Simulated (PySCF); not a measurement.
C₂H₂ (SMILES [C]=C), singlet, at a GFN2-xTB geometry; PySCF with PBE0/def2-TZVPD, polarisability.

The PySCF input:
```python
from pyscf import gto, scf, dft
from pyscf.prop import polarizability

mol = gto.M(
    atom='''
C    -0.42041092    0.04841088    0.19204687
C     0.74034848   -0.08525213   -0.33819676
H    -0.63315178    0.74070064    0.99469091
H    -1.28647360   -0.51965318   -0.11779160
''',
    basis='def2-tzvpd',
    verbose=4,
)

mf = dft.RKS(mol)
mf.xc = 'pbe0'
mf.kernel()
alpha = mf.Polarizability().polarizability()[2, 2]
print('alpha_zz =', alpha)
```

It wrote (shortened):

```
site-packages/pyscf/prop/efg/rhf.py:45: UserWarning: Module EFG is under testing
  warnings.warn('Module EFG is under testing')
site-packages/pyscf/prop/efg/dhf.py:30: UserWarning: Module EFG is under testing
  warnings.warn('Module EFG is under testing')
site-packages/pyscf/prop/zfs/uhf.py:40: UserWarning: Module ZFS is under testing
  warnings.warn('Module ZFS is under testing')
site-packages/pyscf/prop/gtensor/uhf.py:43: UserWarning: Module g-tensor is under testing
  warnings.warn('Module g-tensor is under testing')
site-packages/pyscf/prop/gtensor/uks.py:41: UserWarning: Module g-tensor is under testing
  warnings.warn('Module g-tensor is under testing')
site-packages/pyscf/prop/hfc/uks.py:35: UserWarning: Module HFC is under testing
  warnings.warn('Module HFC is under testing')
site-packages/pyscf/prop/magnetizability/rhf.py:39: UserWarning: Module magnetizability is under testing
  warnings.warn('Module magnetizability is under testing')
site-packages/pyscf/prop/magnetizability/uhf.py:37: UserWarning: Module magnetizability is under testing
  warnings.warn('Module magnetizability is under testing')
site-packages/pyscf/prop/magnetizability/rks.py:37: UserWarning: Module magnetizability is under testing
  warnings.warn('Module magnetizability is under testing')
site-packages/pyscf/prop/magnetizability/uks.py:39: UserWarning: Module magnetizability is under testing
  warnings.warn('Module magnetizability is under testing')
site-packages/pyscf/prop/polarizability/uhf.py:34: UserWarning: Module polarizability is under testing
  warnings.warn('Module polarizability is under testing')
site-packages/pyscf/prop/polarizability/rks.py:29: UserWarning: Module polarizability is under testing
  warnings.warn('Module polarizability is under testing')
site-packages/pyscf/prop/polarizability/uks.py:29: UserWarning: Module polarizability is under testing
  warnings.warn('Module polarizability is under testing')
PySCF version 2.14.0

[INPUT] verbose = 4
[INPUT] num. atoms = 4
[INPUT] num. electrons = 14
[INPUT] charge = 0
[INPUT] spin (= nelec alpha-beta = 2S) = 0
[INPUT] symmetry False subgroup None
[INPUT] Mole.unit = angstrom
[INPUT] Symbol           X                Y                Z      unit          X                Y                Z       unit  Magmom
[...]
nuclear repulsion = 24.0604753918256
number of shells = 36
number of NR pGTOs = 126
number of NR cGTOs = 92
basis = def2-tzvpd
ecp = {}

******** <class 'pyscf.dft.rks.RKS'> ********
method = RKS
initial guess = minao
damping factor = 0
level_shift factor = 0
DIIS = <class 'pyscf.scf.diis.CDIIS'>
diis_start_cycle = 1
diis_space = 8
diis_damp = 0
SCF conv_tol = 1e-09
SCF conv_tol_grad = None
SCF max_cycles = 50
direct_scf = True
direct_scf_tol = 1e-13
XC library pyscf.dft.libxc version 7.1.2
    S. Lehtola, C. Steigemann, M. J. T. Oliveira, and M. A. L. Marques,  SoftwareX 7, 1–5 (2018)
XC functionals = pbe0
    C. Adamo and V. Barone,  J. Chem. Phys. 110, 6158 (1999)
    M. Ernzerhof and G. E. Scuseria,  J. Chem. Phys. 110, 5029 (1999)
radial grids:
    Treutler-Ahlrichs [JCP 102, 346 (1995); DOI:10.1063/1.469408] (M4) radial grids

becke partition: Becke, JCP 88, 2547 (1988); DOI:10.1063/1.454033
pruning grids: <function nwchem_prune>
grids dens level: 3
symmetrized grids: False
atomic radii adjust function: <function treutler_atomic_radii_adjust>
small_rho_cutoff = 0
Set gradient conv threshold to 3.16228e-05
Initial guess from minao.
tot grids = 47856
init E= -77.2423406535193
[...]
cycle= 1 E= -77.1688108885358  delta_E= 0.0735  |g|= 0.264  |ddm|= 1.49
[...]
cycle= 2 E= -77.1686160194069  delta_E= 0.000195  |g|= 0.261  |ddm|= 0.532
[...]
cycle= 3 E= -77.1839947369336  delta_E= -0.0154  |g|= 0.0636  |ddm|= 0.204
[...]
cycle= 4 E= -77.185091056643  delta_E= -0.0011  |g|= 0.0188  |ddm|= 0.0704
[...]
cycle= 5 E= -77.1851945845815  delta_E= -0.000104  |g|= 0.00115  |ddm|= 0.0193
[...]
cycle= 6 E= -77.1851950606972  delta_E= -4.76e-07  |g|= 0.000137  |ddm|= 0.0014
[...]
cycle= 7 E= -77.1851950684672  delta_E= -7.77e-09  |g|= 2.79e-05  |ddm|= 0.000304
[...]
cycle= 8 E= -77.1851950687677  delta_E= -3.01e-10  |g|= 6.23e-06  |ddm|= 5.08e-05
[...]
Extra cycle  E= -77.1851950687601  delta_E= 7.65e-12  |g|= 8.68e-06  |ddm|= 1.39e-05
converged SCF energy = -77.1851950687601
Isotropic polarizability 24.0526626928
Polarizability anisotropy 6.93726167617
alpha_zz = 22.496351697350946
```
